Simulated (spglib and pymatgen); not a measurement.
# CaPH3O4 structure problem

An unreduced description of a crystal follows.

```yaml
crystal:
  lattice:
    - [7.74876, 6.79295, 0.00000]
    - [10.49381, 0.00000, -7.49233]
    - [-10.49381, 6.79295, 7.49233]
  atoms:
    - { symbol: Ca, position: [0.92956, 0.03787, 0.24641] }
    - { symbol: Ca, position: [0.50536, 0.16587, 0.17061] }
    - { symbol: Ca, position: [0.42956, 0.79467, 0.50321] }
    - { symbol: Ca, position: [0.00536, 0.92267, 0.42741] }
    - { symbol: H, position: [0.86256, 0.80227, 0.66811] }
    - { symbol: H, position: [0.07236, 0.15827, 0.00571] }
    - { symbol: H, position: [0.14326, 0.70627, 0.74221] }
    - { symbol: H, position: [0.29166, 0.91647, 0.09381] }
    - { symbol: H, position: [0.00266, 0.77707, 0.85601] }
    - { symbol: H, position: [0.57236, 0.11087, 0.45831] }
    - { symbol: H, position: [0.50266, 0.16847, 0.74741] }
    - { symbol: H, position: [0.93226, 0.18347, 0.81781] }
    - { symbol: H, position: [0.64326, 0.04407, 0.58001] }
    - { symbol: H, position: [0.36256, 0.84967, 0.21551] }
    - { symbol: H, position: [0.79166, 0.25427, 0.93161] }
    - { symbol: H, position: [0.43226, 0.79207, 0.92641] }
    - { symbol: O, position: [0.43046, 0.90317, 0.89831] }
    - { symbol: O, position: [0.47916, 0.69127, 0.92041] }
    - { symbol: O, position: [0.97916, 0.00087, 0.73001] }
    - { symbol: O, position: [0.49286, 0.28617, 0.10101] }
    - { symbol: O, position: [0.93256, 0.36797, 0.42421] }
    - { symbol: O, position: [0.44206, 0.67437, 0.57281] }
    - { symbol: O, position: [0.95576, 0.95967, 0.94381] }
    - { symbol: O, position: [0.00446, 0.60617, 0.82431] }
    - { symbol: O, position: [0.43256, 0.76317, 0.31941] }
    - { symbol: O, position: [0.94206, 0.75337, 0.15181] }
    - { symbol: O, position: [0.45576, 0.26927, 0.75341] }
    - { symbol: O, position: [0.99286, 0.20717, 0.52201] }
    - { symbol: O, position: [0.50236, 0.19737, 0.35441] }
    - { symbol: O, position: [0.00236, 0.59257, 0.24961] }
    - { symbol: O, position: [0.93046, 0.35437, 0.84951] }
    - { symbol: O, position: [0.50446, 0.05737, 0.77551] }
    - { symbol: P, position: [0.20266, 0.10037, 0.46801] }
    - { symbol: P, position: [0.73226, 0.86017, 0.20581] }
    - { symbol: P, position: [0.23226, 0.09277, 0.93841] }
    - { symbol: P, position: [0.70266, 0.86777, 0.73541] }
```

**Question.** Determine the space group and list the independent atoms.

**Answer.** Monoclinic, point group 2/m, Pearson symbol mP36; the primitive cell holds 36 atoms. Sites, in one of the equivalent choices of origin:

Space group P2₁/c (No. 14); a = 7.749 Å, b = 6.793 Å, c = 7.979 Å, α = 90.00°, β = 110.12°, γ = 90.00°

```
atom  site  symmetry       x       y       z
----  ----  --------  ------  ------  ------
Ca      4e         1  0.6102  0.1284  0.3519
H       4e         1  0.1871  0.9457  0.2777
H       4e         1  0.0035  0.9189  0.3207
H       4e         1  0.1141  0.2737  0.4908
P       4e         1  0.2758  0.3663  0.4890
O       4e         1  0.8608  0.4048  0.1275
O       4e         1  0.4328  0.2895  0.0418
O       4e         1  0.3245  0.9756  0.1385
O       4e         1  0.2345  0.4476  0.3004
```

The structure is the DFT-relaxed one (GGA, GGA+U or r2SCAN) of Materials Project entry mp-24170. By spglib and pymatgen, symprec 0.01 Å.
